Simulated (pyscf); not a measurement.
Optimised with ωB97X-D3(BJ)/def2-SVP in PySCF.

SMILES: CCO[SiH2]O
```xyz
13

C     -0.1286    -1.6228    -0.4197
C      0.1017    -0.5049    -1.4258
O     -1.0017     0.3749    -1.4984
Si    -1.3689     1.5453    -0.3795
O     -2.1065     2.8155    -1.1450
H     -1.0544    -2.1679    -0.6603
H     -0.2237    -1.2212     0.6030
H      0.7111    -2.3360    -0.4276
H      0.2509    -0.9256    -2.4339
H      1.0227     0.0538    -1.1671
H     -0.0801     1.9371     0.2736
H     -2.3498     1.0830     0.6327
H     -1.6578     3.1737    -1.9178
```
Charge 0, spin multiplicity 1.

Question: What is the homolytic dissociation enthalpy (298 K, ωB97M-D3(BJ)/def2-TZVP) of the O–Si bond of H₃C–CH₂–O–SiH₂–OH, to H₃C–CH₂–O–SiH₂• + OH•?

Answer: O–Si to H₃C–CH₂–O–SiH₂• + OH•: 129.6 kcal/mol. The 7 functionals that were run give +123.9 (r²SCAN) to +130.5 kcal/mol (M06-2X). H₃C–CH₂–O–SiH₂–OH lies 34.2 kcal/mol over its isomer H₃C–Si(CH₃)(OH)–OH, and others may lie lower still (electronic energy, ωB97M-D3(BJ)). H₃C–CH₂–O–SiH₂• lies 30.5 kcal/mol over its isomer H₃C–Si•(CH₃)–OH, and others may lie lower still (electronic energy, ωB97M-D3(BJ)). Left out: the spin-orbit lowering of OH.
